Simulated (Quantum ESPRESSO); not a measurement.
# 4H-SiC(11-20), H on both faces: a series in the number of layers, part 2 of 11

Aim: how the results for 4H-SiC(11-20), H on both faces change with the number of layers.

Quantum ESPRESSO 7.5; plane-wave DFT, PBE, GBRV ultrasoft pseudopotentials.

So far. Step 2 (Variable-cell relaxation of the reference):  The last row is no step: it is a fresh SCF in the final cell with a new plane-wave basis, +0 meV from the row before. The relaxed cell has a = 3.093, c = 10.127 Å (conventional setting).

**3. Self-consistent run of the reference**

A bulk run at that cell gives the reference energy and levels.

File ref.bulk.in:

```
&control
  prefix = 'ref.bulk'
  outdir = './out'
  pseudo_dir = './pseudo'
  calculation = 'scf'
  tprnfor = .true.
/
&system
  ibrav = 0
  nat = 16
  ntyp = 2
  ecutwfc = 40
  ecutrho = 200
  occupations = 'smearing'
  smearing = 'fd'
  degauss = 0.002
  nbnd = 36
/
&electrons
  conv_thr = 1e-09
  mixing_beta = 0.4
  electron_maxstep = 120
/
ATOMIC_SPECIES
  Si  28.0850  si_pbe_v1.uspp.F.UPF
  C   12.0110  c_pbe_v1.2.uspp.F.UPF
CELL_PARAMETERS angstrom
  5.35750969300000 0.00000000100000 0.00000000000000
  0.00000000200000 10.12656324000000 0.00000000000000
  0.00000000000000 0.00000000000000 3.09355800500000
ATOMIC_POSITIONS crystal
  Si  -0.000006629700 -0.000096297500 0.000000000000
  Si  0.333337113200 0.249847789400 0.000000000000
  Si  0.666673294700 0.499903708900 0.000000000000
  Si  0.333329552200 0.749847806400 0.000000000000
  C   -0.000014457000 0.187943820900 0.000000000000
  C   0.333326885000 0.437304660100 0.000000000000
  C   0.666681124500 0.687943844600 0.000000000000
  C   0.333339778100 0.937304667400 0.000000000000
  Si  0.499993370500 -0.000096297500 0.500000000000
  Si  0.833337114900 0.249847790000 0.500000000000
  Si  0.166673295700 0.499903707900 0.500000000000
  Si  0.833329554500 0.749847807300 0.500000000000
  C   0.499985543500 0.187943822200 0.500000000000
  C   0.833326887900 0.437304661200 0.500000000000
  C   0.166681124600 0.687943841300 0.500000000000
  C   0.833339780600 0.937304667500 0.500000000000
K_POINTS automatic
  4 3 7 0 0 0
```

Started as:

```
$ OMP_NUM_THREADS=1 mpirun -n 4 pw.x -nk 4 -in ref.bulk.in > ref.bulk.out
```

The program printed:

```text
[banner, memory and clock lines left out]
Program PWSCF v.7.5 starts
[citation notice left out]

[...]
Message from routine setup:
[...]
bravais-lattice index     =            0
     lattice parameter (alat)  =      10.1242  a.u.
     unit-cell volume          =    1132.6087 (a.u.)^3
     number of atoms/cell      =           16
     number of atomic types    =            2
     number of electrons       =        64.00
     number of Kohn-Sham states=           36
     kinetic-energy cutoff     =      40.0000  Ry
     charge density cutoff     =     200.0000  Ry
     scf convergence threshold =      1.0E-09
     mixing beta               =       0.4000
     number of iterations used =            8  plain     mixing
     Exchange-correlation= SLA  PW   PBE  PBE
                           (   1   4   3   4   0   0   0)

[...]
PseudoPot. # 1 for Si read from file:
     ./pseudo/si_pbe_v1.uspp.F.UPF
     Pseudo is Ultrasoft + core correction, Zval =  4.0
     Generated by new atomic code, or converted to UPF format
     Using radial grid of  899 points,  6 beta functions with:
                l(1) =   0
                l(2) =   0
                l(3) =   1
                l(4) =   1
                l(5) =   2
                l(6) =   2
     Q(r) pseudized with  8 coefficients,  rinner =    0.900   0.900   0.900
                                                       0.900   0.900

     PseudoPot. # 2 for C  read from file:
     ./pseudo/c_pbe_v1.2.uspp.F.UPF
     Pseudo is Ultrasoft + core correction, Zval =  4.0
     Generated by new atomic code, or converted to UPF format
     Using radial grid of  721 points,  4 beta functions with:
                l(1) =   0
                l(2) =   0
                l(3) =   1
                l(4) =   1
     Q(r) pseudized with  8 coefficients,  rinner =    1.100   1.100   1.100

     atomic species   valence    mass     pseudopotential
     Si                4.00    28.08500     Si( 1.00)
     C                 4.00    12.01100     C ( 1.00)

      2 Sym. Ops. (no inversion) found

[...]
number of k points=    28  Fermi-Dirac smearing, width (Ry)=  0.0020
[...]
Dense  grid:    54045 G-vectors     FFT dimensions: (  45,  90,  27)

     Smooth grid:    38699 G-vectors     FFT dimensions: (  45,  80,  24)

     Initial potential from superposition of free atoms

     starting charge      63.9943, renormalised to      64.0000
     Starting wfcs are   64 randomized atomic wfcs

     per-process dynamical memory:    74.6 Mb

     Self-consistent Calculation

     iteration #  1     ecut=    40.00 Ry     beta= 0.40
     Davidson diagonalization with overlap
     ethr =  1.00E-02,  avg # of iterations =  2.9

     total energy              =    -168.39631183 Ry
     estimated scf accuracy    <       3.39664141 Ry

     iteration #  2     ecut=    40.00 Ry     beta= 0.40
[...]
total energy              =    -168.91542952 Ry
     estimated scf accuracy    <       0.12936479 Ry

     iteration #  3     ecut=    40.00 Ry     beta= 0.40
[...]
total energy              =    -168.93518485 Ry
     estimated scf accuracy    <       0.03595020 Ry

     iteration #  4     ecut=    40.00 Ry     beta= 0.40
[...]
total energy              =    -168.93825183 Ry
     estimated scf accuracy    <       0.00646755 Ry

     iteration #  5     ecut=    40.00 Ry     beta= 0.40
[...]
total energy              =    -168.93806048 Ry
     estimated scf accuracy    <       0.00139895 Ry

     iteration #  6     ecut=    40.00 Ry     beta= 0.40
[...]
total energy              =    -168.93832912 Ry
     estimated scf accuracy    <       0.00004940 Ry

[...]
iteration #  9     ecut=    40.00 Ry     beta= 0.40
[...]
total energy              =    -168.93836562 Ry
     estimated scf accuracy    <       0.00000045 Ry

     iteration # 10     ecut=    40.00 Ry     beta= 0.40
[...]
total energy              =    -168.93836564 Ry
     estimated scf accuracy    <       0.00000004 Ry

     iteration # 11     ecut=    40.00 Ry     beta= 0.40
[...]
total energy              =    -168.93836566 Ry
     estimated scf accuracy    <          2.6E-09 Ry

     iteration # 12     ecut=    40.00 Ry     beta= 0.40
[...]
End of self-consistent calculation

          k = 0.0000 0.0000 0.0000 (  4821 PWs)   bands (ev):

    -6.0109  -4.8472  -4.8111  -2.6395  -2.4941  -2.1073  -1.8616  -1.1315
     0.8219   0.8840   1.1737   2.3697   2.7751   4.5033   5.0023   5.0418
     5.3040   6.1271   6.9818   7.0094   7.1502   7.7869   8.1692   8.1708
     8.2328   8.6289   8.6303   8.7693   8.7708   9.3024   9.3520   9.3533
    11.5860  11.7031  13.5397  14.0188

          k = 0.0000 0.0000 0.2474 (  4824 PWs)   bands (ev):

    -5.7487  -4.5941  -4.5567  -2.4144  -2.2738  -1.9167  -1.6965  -1.0751
     1.0596   1.1129   1.4004   2.5743   2.8134   4.5563   4.9327   5.0278
     5.0602   5.1045   5.7347   6.2541   6.9227   7.1113   7.4089   7.4789
     7.5442   7.7045   7.9912   8.0223   8.2738   8.7165   9.1194   9.1412
    12.3255  13.0454  14.2103  14.9538

[...]
the Fermi energy is    10.5208 ev

!    total energy              =    -168.93836566 Ry
     estimated scf accuracy    <          6.6E-10 Ry
     smearing contrib. (-TS)   =       0.00000000 Ry
     internal energy E=F+TS    =    -168.93836566 Ry

     The total energy is F=E-TS. E is the sum of the following terms:
     one-electron contribution =      43.54469249 Ry
     hartree contribution      =      18.88113931 Ry
     xc contribution           =     -64.80381302 Ry
     ewald contribution        =    -166.56038444 Ry

     convergence has been achieved in  12 iterations

     Forces acting on atoms (cartesian axes, Ry/au):

     atom    1 type  1   force =     0.00000910   -0.00001046    0.00000000
     atom    2 type  1   force =    -0.00003118    0.00000306    0.00000000
     atom    3 type  1   force =    -0.00000910   -0.00000964    0.00000000
     atom    4 type  1   force =     0.00003112    0.00000357    0.00000000
     atom    5 type  2   force =    -0.00002345    0.00000745    0.00000000
     atom    6 type  2   force =    -0.00000277   -0.00000241    0.00000000
     atom    7 type  2   force =     0.00002347    0.00000838    0.00000000
     atom    8 type  2   force =     0.00000279   -0.00000281    0.00000000
     atom    9 type  1   force =    -0.00002962   -0.00001136    0.00000000
     atom   10 type  1   force =     0.00000819    0.00000205    0.00000000
     atom   11 type  1   force =     0.00002958   -0.00001052    0.00000000
     atom   12 type  1   force =    -0.00000815    0.00000255    0.00000000
     atom   13 type  2   force =    -0.00001963    0.00000658    0.00000000
     atom   14 type  2   force =     0.00000109    0.00000314    0.00000000
     atom   15 type  2   force =     0.00001963    0.00000770    0.00000000
     atom   16 type  2   force =    -0.00000107    0.00000272    0.00000000

     Total force =     0.000081     Total SCF correction =     0.000008
     SCF correction compared to forces is large: reduce conv_thr to get better values

[...]
```

It took 68 s on 4 MPI ranks of Arm Neoverse N1, shared host; peak memory 0.53 GiB; 4.5 min of CPU time.

Numbers from this step:

| Item | Value |
| --- | --- |
| free energy | -2298.5236 eV |
| Fermi energy | 10.52 eV |
| valence top, on the run's zero | 9.353 eV |
| conduction bottom, on the run's zero | 11.59 eV |
| gap by band count | 2.233 eV |

(Part 2 of 11 ends here.)

[Logs are printed without paths, hosts, clocks, repeated set-up lines and the standing remarks that a program may print on its own settings, such as how far it seeks lower states.]

[Hosts, paths, dates, database ids (printed as entryN), source tags and the programs' standing remarks are cut or masked in the printed files.]

[Maps of the electrostatic potential energy from the unnamed code leave out the sawtooth potential of an applied field or a dipole correction, so their vacuum need not be flat; planar profiles and work functions include it.]
